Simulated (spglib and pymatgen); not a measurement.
**LaYAl₄ structure problem**

```
LaYAl4
1.0
    0.00000     4.01128     4.01128
    4.01128     0.00000     4.01128
    4.01128     4.01128     0.00000
La Y Al
1 1 4
Direct
  0.75000   0.75000   0.75000
  0.00000   0.00000   0.00000
  0.87497   0.37501   0.37501
  0.37501   0.87497   0.37501
  0.37501   0.37501   0.87497
  0.37501   0.37501   0.37501
```

Compute the reciprocal basis b1, b2, b3 (a_i·b_j = 2π δ_ij).

rows in 1/Å:
```
-0.7832   0.7832   0.7832
 0.7832  -0.7832   0.7832
 0.7832   0.7832  -0.7832
```

Zone volume 1.922 Å⁻³.

Reduce the Γ-centred 5×5×5 Monkhorst–Pack mesh by symmetry and time reversal: how many points are left?

10 of 125.

Which high-symmetry points and path would a band plot use?

This is not unique; one that fits is the path of Hinuma et al. (seekpath, lattice type cF2): Γ–X, X–U, K–Γ, Γ–L, L–W, W–X.

```json
[
 {"point": "Γ", "k1": "0.0000", "k2": "0.0000", "k3": "0.0000"},
 {"point": "X", "k1": "0.5000", "k2": "0.0000", "k3": "0.5000"},
 {"point": "U", "k1": "0.6250", "k2": "0.2500", "k3": "0.6250"},
 {"point": "K", "k1": "0.3750", "k2": "0.3750", "k3": "0.7500"},
 {"point": "L", "k1": "0.5000", "k2": "0.5000", "k3": "0.5000"},
 {"point": "W", "k1": "0.5000", "k2": "0.2500", "k3": "0.7500"}
]
```

Structure: Materials Project mp-1222683, relaxed with DFT. Analysis: spglib and pymatgen, 0.01 Å.
